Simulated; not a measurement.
# Sc on Ta(100): change of the work function, part 5 of 6

Wanted: Δφ(θ) for Sc/Ta(100), starting from the hollow site.

Plane-wave DFT, PBEsol, built-in PAW.

So far, work function, upper face (eV): step 2 (the clean slab) 3.81; step 5 (adsorbate added, k-mesh 5×5×1, coverage 0.5 ML) 2.65; step 6 (the covered slab, k-mesh 9×9×1, coverage 1 ML) 2.95; step 8 (the slab at 0.25 ML, atoms frozen) 3.13; step 9 (the substrate of the 0.25 ML cell alone) 3.83.

### Step 10. The adsorbate layer of the 0.25 ML cell alone

System of this step: Sc/Ta(100), adsorbate layer alone, atoms held. The cell holds 1 atom: 1 Sc. Its edges and angles: a = 6.620 Å, b = 6.620 Å, c = 27.019 Å, α = 90.0°, β = 90.0°, γ = 90.0°. Vacuum lies along c.

The third part; a free layer of atoms may carry a moment, so spin is on.

input.yaml reads:

```yaml
crystal:
  lattice:
    - [6.62, 0.0, 0.0]
    - [0.0, 6.62, 0.0]
    - [0.0, 0.0, 27.0194577289]
  atoms:
    - { symbol: Sc, position: [0.25, 0.25, 0.6292359591], spin: 1.0 }
magnetization:
  spin_polarized: true
kpoints:
  mp_grid: { grid: [5, 5, 1] }
hamiltonian:
  xc: pbesol
scf:
  occupations: { method: fermi_dirac, width: 0.1 }
  convergence: { dr2_threshold: 1.0e-08 }
efield:
  axis: 3
  dipole_correction: true
  ramp_position: 0.97
  ramp_width: 0.06
output:
  write_potential: true
  write_density: true
  volumetric_format: npy
```

On the command line:

```bash
> dft run input.yaml --threads 4 --pin off --max-ram 12288MiB --backend cpu --events-out ev --progress --plain --runs-dir out
```

Numbers of over 12 decimals in the logs are rounded to 6 here.

What it wrote:

```text
[...]
Crystal: 1 atoms, lattice volume = 1184.112 Å³
Basis set: ecut = 420 eV, 23051 PW (Γ)
Bands: 10, of which v1, the nominal top of the filled ones, is band 6 counted from 1 (5 counted from 0)
Symmetry: 8 space group operations
k-points: 6 of 25
[...]
Starting moments: Σ|m| = 1 μB on 1 of 1 site
[...]
SCF iter   1: F=—  HF=-2106.904349 eV  |F-HF|=—  |Δ(HF+E_count)|=         —  Δρ=3.20e-4 (↑3.20e-4 ↓2.14e-4)  dr2=9.77e-4  dr2_m=6.41e-4  M=1.047 μB ∫|m|=1.049 μB  β_m=1.00  ethr=8.67e-6  p=-0.000 e·Å  D=-1.24e-8 V/Å  ΔV_dip=0.00 eV  dr2_dipole=4.22e-13  V_vac-E_F(+/−)=3.63/3.63 eV  ⟨swp⟩=2.7  Hψ=2163  notcnv=0
[...]
automatic band count: the SCF goes on with 14 bands, as 10 were too few: the levels above may hold too much charge
[...]
spin=Collinear: Resta preconditioning applied to the charge; magnetization (m = ρ↑ − ρ↓) channel mixes plain (no charge-response kernel on spin).
SCF iter   2: F=—  HF=-2106.906384 eV  |F-HF|=—  |Δ(HF+E_count)|=   2.03e-3  Δρ=1.37e-4 (↑1.37e-4 ↓9.56e-5)  dr2=7.16e-4  dr2_m=2.58e-5  M=1.059 μB ∫|m|=1.063 μB  β_m=1.00  ethr=8.67e-6  p=0.000 e·Å  D=8.43e-8 V/Å  ΔV_dip=-0.00 eV  dr2_dipole=2.64e-13  V_vac-E_F(+/−)=3.63/3.63 eV  ⟨swp⟩=2.5  Hψ=234  notcnv=0  κ⁻¹=1.0e0(r=1)
density mixer auto → broyden: gapped, with many states about μ (density of states about μ 2.59 of a free-electron gas's, 38 screened modes)
SCF iter   3: F=—  HF=-2106.907523 eV  |F-HF|=—  |Δ(HF+E_count)|=   1.14e-3  Δρ=1.28e-4 (↑1.28e-4 ↓7.53e-5)  dr2=3.38e-4  dr2_m=1.90e-5  M=1.065 μB ∫|m|=1.069 μB  β_m=1.00  ethr=6.51e-6  p=0.000 e·Å  D=1.94e-7 V/Å  ΔV_dip=-0.00 eV  dr2_dipole=7.90e-13  V_vac-E_F(+/−)=3.62/3.62 eV  ⟨swp⟩=2.4  Hψ=237  notcnv=0  κ⁻¹=1.7e-1(r=2)
[...]
SCF iter  24: F=-2106.924931 eV  HF=-2106.924931 eV  |F-HF|=4.09e-11  |Δ(HF+E_count)|=   1.03e-9  Δρ=1.18e-7 (↑1.18e-7 ↓4.18e-8)  dr2=9.60e-11  dr2_m=4.68e-11  M=1.106 μB ∫|m|=1.115 μB  ethr=5.31e-12  p=0.000 e·Å  D=5.55e-7 V/Å  ΔV_dip=-0.00 eV  dr2_dipole=4.18e-20  V_vac-E_F(+/−)=3.63/3.63 eV  ⟨swp⟩=1.8  Hψ=487  notcnv=0
SCF 1 converged in 24 iterations: F = -2106.924931 eV  dr2 = 9.60e-11
[...]
Bands: 14, of which v1, the nominal top of the filled ones, is band 6 counted from 1 (5 counted from 0)
Symmetry: 2 space group operations
k-points: 9 of 25 (time reversal used)
[...]
Starting moments: Σ|m| = 1 μB on 1 of 1 site; this step starts from the density that it was given
[...]
SCF iter   1: F=—  HF=-2106.924931 eV  |F-HF|=—  |Δ(HF+E_count)|=         —  Δρ=1.18e-7 (↑1.18e-7 ↓4.19e-8)  dr2=9.64e-11  dr2_m=4.67e-11  M=1.106 μB ∫|m|=1.115 μB  ethr=1.00e-12  p=0.000 e·Å  D=5.55e-7 V/Å  ΔV_dip=-0.00 eV  dr2_dipole=8.38e-19  V_vac-E_F(+/−)=3.63/3.63 eV  ⟨swp⟩=1.0  Hψ=1637  notcnv=0
efield: sawtooth ramp at fractional position 0.9700 (kept from the solve that this one continues, or follows in the run), width 0.0600; the density the first Hamiltonian is built on has a dipole p = 0.000 e·Å; the dipole correction subtracts the counter field D = 5.55e-7 V/Å, which shifts the + side's vacuum level by -0.00 eV against the − side's; the planar-averaged density in the ramp window peaks in size at 8.4e-8 e/Å³
[...]
SCF iter   2: F=—  HF=-2106.959729 eV  |F-HF|=—  |Δ(HF+E_count)|=   3.48e-2  Δρ=4.32e-3 (↑4.32e-3 ↓5.36e-4)  dr2=1.77e-1  dr2_m=4.22e-2  M=1.032 μB ∫|m|=1.046 μB  ethr=9.09e-6  p=0.000 e·Å  D=2.00e-6 V/Å  ΔV_dip=-0.00 eV  dr2_dipole=3.46e-11  V_vac-E_F(+/−)=3.40/3.40 eV  ⟨swp⟩=1.0  Hψ=1634  notcnv=0
[...]
SCF iter   4: F=—  HF=-2106.924931 eV  |F-HF|=—  |Δ(HF+E_count)|=   3.18e-4  Δρ=5.01e-6 (↑5.01e-6 ↓1.50e-6)  dr2=4.22e-7  dr2_m=7.05e-8  M=1.107 μB ∫|m|=1.115 μB  ethr=1.24e-6  p=0.000 e·Å  D=1.40e-5 V/Å  ΔV_dip=-0.00 eV  dr2_dipole=6.40e-9  V_vac-E_F(+/−)=3.63/3.63 eV  ⟨swp⟩=1.0  Hψ=581  notcnv=0
an SCF along what the orbitals of the run's state read of its open shells (or to have them read: on a GPU, or by another smearing), with 6 of the crystal's symmetry operations given up (9 k-points in place of 6), reached no lower state that the run goes on to. This is no proof of a minimum
[...]
SCF iter   3: F=—  HF=-2106.924268 eV  |F-HF|=—  |Δ(HF+E_count)|=   4.42e-4  Δρ=5.01e-5 (↑5.01e-5 ↓1.99e-5)  dr2=3.14e-5  dr2_m=7.81e-6  M=1.107 μB ∫|m|=1.115 μB  ethr=9.09e-6  p=0.000 e·Å  D=4.40e-7 V/Å  ΔV_dip=-0.00 eV  dr2_dipole=2.65e-14  V_vac-E_F(+/−)=3.63/3.63 eV  ⟨swp⟩=1.0  Hψ=667  notcnv=0
[...]
at 5 of the mixer's solves, the last at iteration 9, it left a direction of its history that read negative out of its fit and stepped the other way along it
[...]
this state was not tested for a lower state beside it, because the mixer in use, unlike msr1, does not test its closes by its own steps (another_mixer; see scf.mixing.algorithm and scf.lower_state_search)
SCF converged after 24 iterations
Magnetization: 1.1064 μB (6.0532 up, 4.9468 down)
Absolute magnetization: 1.1147 μB (∫|ρ↑−ρ↓|, with the PAW one-centre terms)
[...]
Per-site moments (μB) at R_I (Å): [(1.105719, 2.73075)]
Free energy (F): -2106.924931 eV
[...]
Internal energy: -2106.730058 eV  (E = F + TS)
E sigma→0 (E₀):  -2106.827495 eV
Entropy (-TS):   -0.194872 eV (-194.872 meV/atom)
Fermi energy:    -3.281205 eV
Dipole field:    D = 0.000001 V/Å  (p = 0.000004 e·Å, saw-weighted, corrected)
Work function:   Φ+ = 3.6270 eV   Φ− = 3.6270 eV
[...]
--- Band table (eV; the first three rows and the last of 12) ---
  k-point 0 ↑: bands = [... 2 lower, -33.3338, -33.3214, -4.1721, -3.3172, -3.2987, -2.9072, -2.9072, -2.9020, ... 4 higher]
  k-point 1 ↑: bands = [... 2 lower, -33.3338, -33.3214, -4.1048, -3.3058, -3.2909, -2.9184, -2.9100, -2.9063, ... 4 higher]
  k-point 2 ↑: bands = [... 2 lower, -33.3338, -33.3214, -3.9817, -3.2996, -3.2495, -2.9355, -2.9227, -2.9048, ... 4 higher]
  k-point 5 ↓: bands = [... 2 lower, -32.5520, -32.5221, -3.4266, -2.5159, -2.4774, -2.4761, -2.1531, -2.1374, ... 4 higher]
```

Run time: 45 s. Hardware: 4 threads of Arm Neoverse V2, shared host; peak memory 1.5 GiB.

Numbers from this step:

- energy at zero smearing: -2106.8275 eV
- total moment: 1.106 μB
- site moments: 1.106 μB
- work function, upper face: 3.627 eV
- dipole along the normal: 3.63e-6 e·Å

Site moment by atom:

| atom | site moment (μB) |
| --- | --- |
| Sc1 | 1.11 |

The free layer carries a moment of 1.1 μB a cell.

### Step 11. Where the charge went at 0.25 ML

This step: plane-wave DFT, PBEsol, built-in PAW; density difference on adsorption.

The densities of the parts are taken from that of the whole and averaged over planes; the first moment of what is left gives the step in the potential.

Numbers from this step:

```yaml
largest_charge_moved: 0.006008 e/Å²
potential_step_from_the_moved_charge: -0.7161 eV
```

The electron density difference oscillates, so the rows of the table below give means over windows of 1 Å about each position, cut where the curve ends. Its maxima inside the range that stand out by 2 % of the span (Å: e/Å³): 12.2: 4.3e-4, 14.9: -9.1e-4, 16.5: 0.00955, 17.5: 0.00613. Its minima: 10.0: -1.9e-4, 14.5: -0.00386, 15.3: -0.00286, 17.0: 5.0e-4, 18.3: -0.00485.

Planar mean, whole system less its parts. The electron density difference by z; means over each step:

| z (Å) | electron density difference (e/Å³) |
| --- | --- |
| 4 | 5.6e-7 |
| 5 | 3.9e-6 |
| 6 | 2.1e-5 |
| 7 | 5.2e-5 |
| 8 | -7.2e-5 |
| 9 | 2.2e-5 |
| 10 | -1.3e-4 |
| 11 | 1.2e-4 |
| 12 | 2.4e-4 |
| 13 | -3.2e-4 |
| 14 | -0.00183 |
| 15 | -0.00216 |
| 16 | 0.00471 |
| 17 | 0.00470 |
| 18 | -0.00232 |
| 19 | -0.00249 |
| 20 | -4.6e-4 |
| 21 | -6.1e-5 |
| 22 | -7.1e-6 |
| 23 | -7.7e-7 |

Planar mean, whole system less its parts. The electrons moved below z by z:

| z (Å) | electrons moved below z (e/Å²) |
| --- | --- |
| 4 | 2.7e-7 |
| 5 | 2.0e-6 |
| 6 | 1.3e-5 |
| 7 | 5.5e-5 |
| 8 | 6.7e-5 |
| 9 | 1.4e-5 |
| 10 | -5.5e-5 |
| 11 | -7.0e-5 |
| 12 | 9.8e-5 |
| 13 | 2.5e-4 |
| 14 | -6.0e-4 |
| 15 | -0.00306 |
| 16 | -0.00289 |
| 17 | 0.00346 |
| 18 | 0.00504 |
| 19 | 0.00118 |
| 20 | 1.7e-4 |
| 21 | 2.0e-5 |
| 22 | 2.3e-6 |
| 23 | 3.2e-7 |

### Step 12. Varying the input: kpoints.mp_grid.shift = [0.5, 0.5, 0.0]

This step: plane-wave DFT, PBEsol, built-in PAW.

System of this step: Sc/Ta(100). The cell holds 6 atoms: 5 Ta and 1 Sc. Cell: a = 3.310 Å, b = 3.310 Å, c = 27.019 Å, α = 90.0°, β = 90.0°, γ = 90.0°. Vacuum lies along c.

A run with a changed input: it repeats the earlier run at 1 ML with kpoints.mp_grid.shift to [0.5, 0.5, 0.0].

input.yaml, the sections that differ from step 10:

```yaml
crystal:
  lattice:
    - [3.31, 0.0, 0.0]
    - [0.0, 3.31, 0.0]
    - [0.0, 0.0, 27.0194577289]
  atoms:
    - { symbol: Ta, position: [0.0, 0.0, 0.3330932874] }
    - { symbol: Ta, position: [0.5, 0.5, 0.394345442] }
    - { symbol: Ta, position: [0.0, 0.0, 0.4542947669] }
    - { symbol: Ta, position: [0.5, 0.5, 0.5156094148] }
    - { symbol: Ta, position: [0.0, 0.0, 0.5671375173] }
    - { symbol: Sc, position: [0.5, 0.5, 0.6669067126] }
kpoints:
  mp_grid: { grid: [9, 9, 1], shift: [0.5, 0.5, 0.0] }
relax:
  f_tol: 0.02
  max_steps: 60
  constraints: [{ sites: [0, 1] }]
output:
  bader: true
  write_potential: true
  write_density: true
  volumetric_format: npy
# hamiltonian, scf, efield: as in step 10
# magnetization: removed
```

What it wrote:

```text
[...]
Crystal: 6 atoms, lattice volume = 296.028 Å³
Basis set: ecut = 420 eV, 5867 PW (Γ), exchange–correlation on 48×48×384 points (8 copies of the dense FFT grid, shifted against one another)
Bands: 46, of which v1, the nominal top of the filled ones, is band 38 counted from 1 (37 counted from 0)
Symmetry: 8 space group operations
[...]
k-points: 15 of 81
[...]
SCF iter   1: F=—  HF=-51139.810201 eV  |F-HF|=—  |Δ(HF+E_count)|=         —  Δρ=6.67e-3  dr2=2.77e0  ethr=1.77e-3  p=0.057 e·Å  D=3.46e-2 V/Å  ΔV_dip=-0.93 eV  dr2_dipole=1.05e0  V_vac-E_F(+/−)=3.37/4.31 eV  ⟨swp⟩=10.7  Hψ=3478  notcnv=0
[...]
SCF iter  10: F=-51139.726811 eV  HF=-51139.726811 eV  |F-HF|=4.22e-10  |Δ(HF+E_count)|=   5.83e-9  Δρ=6.90e-7  dr2=3.27e-9  ethr=1.32e-11  p=0.028 e·Å  D=1.69e-2 V/Å  ΔV_dip=-0.46 eV  dr2_dipole=2.58e-10  V_vac-E_F(+/−)=3.60/4.06 eV  ⟨swp⟩=10.7  Hψ=4952  notcnv=0
SCF 1 converged in 10 iterations: F = -51139.726811 eV  dr2 = 3.27e-9
[...]
relax step   1: F+E_penalty+E_count = -51139.72681070 eV  Δ(F+E_penalty+E_count) = +0.000e0 eV  max|allowed force component| = 1.910e0 eV/Å  Δτ_max = 0.0000 Å  (10 SCF iters, accepted)
[...]
SCF iter   1: F=—  HF=-51140.629770 eV  |F-HF|=—  |Δ(HF+E_count)|=         —  Δρ=1.32e-2  dr2=5.94e0  ethr=3.10e-3  p=0.028 e·Å  D=1.69e-2 V/Å  ΔV_dip=-0.46 eV  dr2_dipole=1.16e0  V_vac-E_F(+/−)=3.66/4.12 eV  ⟨swp⟩=6.1  Hψ=1902  notcnv=0
[...]
SCF iter  11: F=-51140.311793 eV  HF=-51140.311793 eV  |F-HF|=9.75e-10  |Δ(HF+E_count)|=   8.90e-9  Δρ=9.98e-7  dr2=7.72e-9  ethr=1.32e-11  p=0.041 e·Å  D=2.53e-2 V/Å  ΔV_dip=-0.68 eV  dr2_dipole=1.93e-10  V_vac-E_F(+/−)=3.36/4.04 eV  ⟨swp⟩=9.4  Hψ=5396  notcnv=0
SCF 2 converged in 11 iterations: F = -51140.311793 eV  dr2 = 7.72e-9
relax step   2: F+E_penalty+E_count = -51140.31179276 eV  Δ(F+E_penalty+E_count) = -5.850e-1 eV  max|allowed force component| = 1.652e0 eV/Å  Δτ_max = 0.1969 Å  (11 SCF iters, accepted)
SCF iter   1: F=—  HF=-51140.891547 eV  |F-HF|=—  |Δ(HF+E_count)|=         —  Δρ=1.07e-2  dr2=5.44e0  ethr=3.10e-3  p=0.041 e·Å  D=2.53e-2 V/Å  ΔV_dip=-0.68 eV  dr2_dipole=1.17e0  V_vac-E_F(+/−)=3.44/4.13 eV  ⟨swp⟩=5.7  Hψ=1791  notcnv=0
[...]
SCF iter  11: F=-51140.683851 eV  HF=-51140.683851 eV  |F-HF|=1.46e-9  |Δ(HF+E_count)|=   8.03e-9  Δρ=5.04e-7  dr2=2.48e-9  ethr=1.32e-11  p=0.058 e·Å  D=3.53e-2 V/Å  ΔV_dip=-0.95 eV  dr2_dipole=6.75e-11  V_vac-E_F(+/−)=3.09/4.05 eV  ⟨swp⟩=10.9  Hψ=4833  notcnv=0
SCF 3 converged in 11 iterations: F = -51140.683851 eV  dr2 = 2.48e-9
relax step   3: F+E_penalty+E_count = -51140.68385140 eV  Δ(F+E_penalty+E_count) = -3.721e-1 eV  max|allowed force component| = 1.142e0 eV/Å  Δτ_max = 0.1950 Å  (11 SCF iters, accepted)
[...]
relax step   4: F+E_penalty+E_count = -51140.84068644 eV  Δ(F+E_penalty+E_count) = -1.568e-1 eV  max|allowed force component| = 7.308e-1 eV/Å  Δτ_max = 0.2000 Å  (11 SCF iters, accepted)
[...]
relax step   5: F+E_penalty+E_count = -51140.90650487 eV  Δ(F+E_penalty+E_count) = -6.582e-2 eV  max|allowed force component| = 2.155e-1 eV/Å  Δτ_max = 0.2000 Å  (10 SCF iters, accepted)
SCF iter   1: F=—  HF=-51140.914640 eV  |F-HF|=—  |Δ(HF+E_count)|=         —  Δρ=1.83e-3  dr2=1.51e-1  ethr=6.96e-4  p=0.067 e·Å  D=4.12e-2 V/Å  ΔV_dip=-1.11 eV  dr2_dipole=3.52e-2  V_vac-E_F(+/−)=2.94/4.05 eV  ⟨swp⟩=3.1  Hψ=1178  notcnv=0
[...]
SCF iter   9: F=-51140.909448 eV  HF=-51140.909448 eV  |F-HF|=2.95e-9  |Δ(HF+E_count)|=   1.23e-8  Δρ=3.75e-7  dr2=8.13e-10  ethr=1.32e-11  p=0.067 e·Å  D=4.10e-2 V/Å  ΔV_dip=-1.11 eV  dr2_dipole=1.48e-10  V_vac-E_F(+/−)=2.94/4.05 eV  ⟨swp⟩=10.3  Hψ=4834  notcnv=0
SCF 6 converged in 9 iterations: F = -51140.909448 eV  dr2 = 8.13e-10
relax step   6: F+E_penalty+E_count = -51140.90944844 eV  Δ(F+E_penalty+E_count) = -2.944e-3 eV  max|allowed force component| = 1.254e-2 eV/Å  Δτ_max = 0.0316 Å  (9 SCF iters, accepted)
[...]
SCF converged after 9 iterations
Free energy (F): -51140.909448 eV
[...]
Internal energy: -51140.654655 eV  (E = F + TS)
E sigma→0 (E₀):  -51140.782052 eV
Entropy (-TS):   -0.254794 eV (-42.466 meV/atom)
Fermi energy:    4.418223 eV
Dipole field:    D = 0.040980 V/Å  (p = 0.067042 e·Å, saw-weighted, corrected)
Work function:   Φ+ = 2.9421 eV   Φ− = 4.0494 eV
[...]
--- Forces (eV/Å), atoms counted from 1 ---
  atom   1  Ta    -0.00000000     0.00000000     1.70690151
  atom   2  Ta     0.00000000     0.00000000    -1.72467294
  atom   3  Ta     0.00000000     0.00000000     0.00598367
  atom   4  Ta    -0.00000000     0.00000000     0.00511933
  atom   5  Ta     0.00000000     0.00000000    -0.00585893
  atom   6  Sc     0.00000000     0.00000000     0.01253807
  max |Σ_I F_I| component: 1.07e-5 eV/Å
--- Band table (eV; the first three rows and the last of 15) ---
  k-point 0: bands = [... 34 lower, 4.3830, 4.6499, 4.7204, 4.8642, 4.9517, 4.9754, 5.2159, 5.4402, ... 4 higher]
  k-point 1: bands = [... 34 lower, 4.0549, 4.1863, 4.3439, 4.6622, 4.8248, 4.9426, 5.1062, 5.3554, ... 4 higher]
  k-point 2: bands = [... 34 lower, 3.7219, 4.0085, 4.2213, 4.4540, 4.5519, 4.7054, 5.1548, 5.6145, ... 4 higher]
  k-point 14: bands = [... 34 lower, 3.2172, 3.6782, 4.0159, 4.0159, 5.0880, 5.0880, 6.6010, 6.6010, ... 4 higher]
--- Relaxed structure (6 steps of the walk, 6 accepted, 0 SCFs on fresh bases) ---
  F+E_penalty+E_count = -51140.90944844 eV   max|allowed force component| = 1.254e-2 eV/Å
  atoms:
    - { symbol: Ta, position: [0.0, 0.0, 0.333093] }
    - { symbol: Ta, position: [0.500000, 0.500000, 0.394345] }
    - { symbol: Ta, position: [0, 0.0, 0.453433] }
    - { symbol: Ta, position: [0.500000, 0.500000, 0.514833] }
    - { symbol: Ta, position: [0, 0.0, 0.571138] }
    - { symbol: Sc, position: [0.500000, 0.500000, 0.636660] }
--- Bader charges: 6 sites ---
  site symbol  charge [e]  shift [e]
     0     Ta     -0.1104     0.0000
     1     Ta      0.0490     0.0000
     2     Ta      0.0916     0.0000
     3     Ta     -0.0255     0.0000
     4     Ta     -0.8546     0.0001
     5     Sc      0.8499     0.0001
  estimated error of the sums over rays = 9.3e-4 e
```

Run time: 39 s. Hardware: 4 threads; peak memory 0.87 GiB.

Step by step:

| step | energy less that of the first step (eV) | largest force component (eV/Å) |
| --- | --- | --- |
| 1 | 0.0000 | 1.9099 |
| 2 | -0.5850 | 1.6522 |
| 3 | -0.9570 | 1.1421 |
| 4 | -1.1139 | 0.7308 |
| 5 | -1.1797 | 0.2155 |
| 6 | -1.1826 | 0.0125 |

Forces are held to the 8 operations that the run works with; a distortion that breaks them can't arise in this run.

The atoms that moved most (Å):

| atom | dx | dy | dz | length |
| --- | --- | --- | --- | --- |
| Sc6 | 0.000 | 0.000 | -0.817 | 0.817 |
| Ta5 | 0.000 | 0.000 | 0.108 | 0.108 |
| Ta3 | 0.000 | 0.000 | -0.023 | 0.023 |
| Ta4 | 0.000 | 0.000 | -0.021 | 0.021 |

Final coordinates:

```
Ta Sc
1.0
     3.31000    0.00000    0.00000
     0.00000    3.31000    0.00000
     0.00000    0.00000   27.01946
Ta Sc
5 1
Direct
  0.00000 0.00000 0.33309
  0.50000 0.50000 0.39435
  0.00000 0.00000 0.45343
  0.50000 0.50000 0.51483
  0.00000 0.00000 0.57114
  0.50000 0.50000 0.63666
```

Numbers from this step:

- energy at zero smearing: -51140.7821 eV
- work function, upper face: 2.942 eV
- work function, lower face: 4.049 eV
- dipole along the normal: 0.06704 e·Å
- step between the vacuum levels: -1.107 eV

| quantity | this run | earlier run | difference |
| --- | --- | --- | --- |
| work function, upper face (eV) | 2.942 | 2.953 | -0.011 |
| work function, lower face (eV) | 4.049 | 4.028 | 0.021 |
| dipole along the normal (e·Å) | 0.06704 | 0.06507 | 0.0020 |

What moves beyond 0.01 in its unit (for the dipole 0.5 % and 5e-5 e·Å): dipole along the normal (+0.00197 e·Å), work function, lower face (+0.0213 eV) and work function, upper face (-0.0113 eV).

(Part 5 of 6 ends here.)

[Logs are printed without paths, hosts, clocks, repeated set-up lines and the standing remarks that a program may print on its own settings, such as how far it seeks lower states.]

[Hosts, paths, dates, database ids (printed as entryN), source tags and the programs' standing remarks are cut or masked in the printed files.]

[Maps of the electrostatic potential energy from the program leave out the sawtooth potential of an applied field or a dipole correction, so their vacuum need not be flat; planar profiles and work functions include it.]
